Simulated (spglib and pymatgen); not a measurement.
The cell below is in an arbitrary setting: basis, origin, orientation and order of atoms are not standard.

```xyz
14
Lattice="-3.9918 2.9039 -3.4740 0.2617 -1.7739 7.4792 0.4349 4.8446 2.9371" Properties=species:S:1:pos:R:3 pbc="T T T"
Ca    -1.3967     2.7588     3.9099
Ca    -0.1791     0.9892     1.6442
Li    -1.5416     5.2797     2.1320
Li     0.4008     3.3128     6.3592
Mg     0.2004     0.5648     5.4848
Mg    -1.7761     3.1832     0.0693
N     -1.2820     4.3257     5.8623
N     -3.4166     4.2377     3.9081
N      0.1412     4.2669     2.6289
N     -3.0525     4.7718     0.5661
N     -1.8892     0.6403     5.6512
N     -2.5150     1.8800     1.5140
Si    -2.6622     5.2327     5.1053
Si    -2.2086     4.4898     7.3911
```

Task: Reduce this cell to its standard setting and name the space group.

Result: Monoclinic, point group 2/m, Pearson symbol mS28; the primitive cell holds 14 atoms. Sites, in one of the equivalent choices of origin:

Space group C2/m (No. 12); a = 5.589 Å, b = 9.895 Å, c = 6.036 Å, α = 90.00°, β = 97.25°, γ = 90.00°

```tsv
atom	site	symmetry	x	y	z
Li	4i	m	0.3251	0.0000	0.0933
Ca	4h	2	0.5000	0.1796	0.5000
Mg	4g	2	0.0000	0.2337	0.0000
Si	4i	m	0.1304	0.0000	0.6787
N	4i	m	0.1916	0.0000	0.3901
N	8j	1	0.2523	0.3547	0.1901
```

Coordinates from mp-1020108 of the Materials Project (computed, not measured). Worked out with spglib and pymatgen to 0.01 Å.
